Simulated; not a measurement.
A set of related cells and their work function (top / bottom face where they differ).

Cell A: a slab of TiN (rock salt, Fm-3m) cut along (100), 8 atoms, square cell of 3.00 Å (9.0 Å²), symmetry P4/nmm, 6.5 Å thick under 16 Å of vacuum, in-plane vectors held at the crystal's; planes from bottom to top: TiN × 4; all atoms within 0.5 Å of the crystal's sites, so no reconstruction; partly filled levels (a metallic host or states in the gap) with PBE; spin state with PBE: run without spin, k-point mesh 10×10×1.
```yaml
crystal:
  lattice:
    - [3.00310, 0.00000, 0.00000]
    - [0.00000, 3.00310, 0.00000]
    - [0.00000, 0.00000, 22.37055]
  atoms:
    - { symbol: Ti, position: [0.00000, 0.00000, 0.36309] }
    - { symbol: N, position: [0.50000, 0.50000, 0.35565] }
    - { symbol: Ti, position: [0.50000, 0.50000, 0.45386] }
    - { symbol: N, position: [0.00000, 0.00000, 0.45153] }
    - { symbol: Ti, position: [0.00000, 0.00000, 0.54614] }
    - { symbol: N, position: [0.50000, 0.50000, 0.54847] }
    - { symbol: Ti, position: [0.50000, 0.50000, 0.63691] }
    - { symbol: N, position: [0.00000, 0.00000, 0.64435] }
```

Cell B: a slab of composition Ru80, 80 atoms, oblique cell of 10.81 × 12.37 Å (125.9 Å²), symmetry P-1, 6.4 Å thick under 16 Å of vacuum, in-plane vectors held at the given values, so it may be strained; planes from bottom to top: Ru20 × 4; a model cell; spin state with PBE: run without spin, k-point mesh 2×2×1.
```
CELL_PARAMETERS angstrom
     10.81311     0.00000     0.00000
      4.15889    11.64489     0.00000
      0.00000     0.00000    22.41520
ATOMIC_POSITIONS crystal
  Ru 0.94921 0.96600 0.35834
  Ru 0.85082 0.89942 0.45125
  Ru 0.94918 0.96724 0.54875
  Ru 0.85079 0.90067 0.64166
  Ru 0.89921 0.76600 0.35834
  Ru 0.80082 0.69942 0.45125
  Ru 0.89918 0.76724 0.54875
  Ru 0.80079 0.70067 0.64166
  Ru 0.84921 0.56600 0.35834
  Ru 0.75082 0.49942 0.45125
  Ru 0.84918 0.56724 0.54875
  Ru 0.75079 0.50067 0.64166
  Ru 0.79921 0.36600 0.35834
  Ru 0.70082 0.29942 0.45125
  Ru 0.79918 0.36724 0.54875
  Ru 0.70079 0.30067 0.64166
  Ru 0.74921 0.16600 0.35834
  Ru 0.65082 0.09942 0.45125
  Ru 0.74918 0.16724 0.54875
  Ru 0.65079 0.10067 0.64166
  Ru 0.69921 0.96600 0.35834
  Ru 0.60082 0.89942 0.45125
  Ru 0.69918 0.96724 0.54875
  Ru 0.60079 0.90067 0.64166
  Ru 0.64921 0.76600 0.35834
  Ru 0.55082 0.69942 0.45125
  Ru 0.64918 0.76724 0.54875
  Ru 0.55079 0.70067 0.64166
  Ru 0.59921 0.56600 0.35834
  Ru 0.50082 0.49942 0.45125
  Ru 0.59918 0.56724 0.54875
  Ru 0.50079 0.50067 0.64166
  Ru 0.54921 0.36600 0.35834
  Ru 0.45082 0.29942 0.45125
  Ru 0.54918 0.36724 0.54875
  Ru 0.45079 0.30067 0.64166
  Ru 0.49921 0.16600 0.35834
  Ru 0.40082 0.09942 0.45125
  Ru 0.49918 0.16724 0.54875
  Ru 0.40079 0.10067 0.64166
  Ru 0.44921 0.96600 0.35834
  Ru 0.35082 0.89942 0.45125
  Ru 0.44918 0.96724 0.54875
  Ru 0.35079 0.90067 0.64166
  Ru 0.39921 0.76600 0.35834
  Ru 0.30082 0.69942 0.45125
  Ru 0.39918 0.76724 0.54875
  Ru 0.30079 0.70067 0.64166
  Ru 0.34921 0.56600 0.35834
  Ru 0.25082 0.49942 0.45125
  Ru 0.34918 0.56724 0.54875
  Ru 0.25079 0.50067 0.64166
  Ru 0.29921 0.36600 0.35834
  Ru 0.20082 0.29942 0.45125
  Ru 0.29918 0.36724 0.54875
  Ru 0.20079 0.30067 0.64166
  Ru 0.24921 0.16600 0.35834
  Ru 0.15082 0.09942 0.45125
  Ru 0.24918 0.16724 0.54875
  Ru 0.15079 0.10067 0.64166
  Ru 0.19921 0.96600 0.35834
  Ru 0.10082 0.89942 0.45125
  Ru 0.19918 0.96724 0.54875
  Ru 0.10079 0.90067 0.64166
  Ru 0.14921 0.76600 0.35834
  Ru 0.05082 0.69942 0.45125
  Ru 0.14918 0.76724 0.54875
  Ru 0.05079 0.70067 0.64166
  Ru 0.09921 0.56600 0.35834
  Ru 0.00082 0.49942 0.45125
  Ru 0.09918 0.56724 0.54875
  Ru 0.00079 0.50067 0.64166
  Ru 0.04921 0.36600 0.35834
  Ru 0.95082 0.29942 0.45125
  Ru 0.04918 0.36724 0.54875
  Ru 0.95079 0.30067 0.64166
  Ru 0.99921 0.16600 0.35834
  Ru 0.90082 0.09942 0.45125
  Ru 0.99918 0.16724 0.54875
  Ru 0.90079 0.10067 0.64166
```

All numbers come from an electronic-structure code, plane waves with PAW, the program's default PAW set, cutoff 420 eV, 500 eV for r2SCAN. The structures are at rest with PBE, within the held lattices; other levels are single points on them. Neutral cells; Fermi-Dirac smearing of at most 0.05 eV in the solids, energies taken to zero width. The lattices are those relaxed with PBE or held as stated, so at other levels the solids can be strained, which adds to the spread. Larger cells are relaxed from a start prepared with the learned potential CHGNet, on a coarser mesh till forces fall under 0.03 eV/Å, which some starts already meet. Cells are local rest points, mostly with their start's symmetry. No Hubbard U is applied. No correction for cell size. Spin-orbit coupling is left out. A dispersion term ran beside these levels; it doesn't touch the electrons. Vacuum level less Fermi level; the slabs are metallic.

Give the work function (top / bottom face where they differ) (eV) at the level PBE, cell by cell.


```
cell   PBE
----  ----
A     2.78
B     5.00
```

With PBE the top face's value of B exceeds that of A by 2.22 eV.

How do the other levels compare?


```csv
cell,r2SCAN
A,2.69
B,5.00
```

With r2SCAN the top face's value of B exceeds that of A by 2.31 eV.
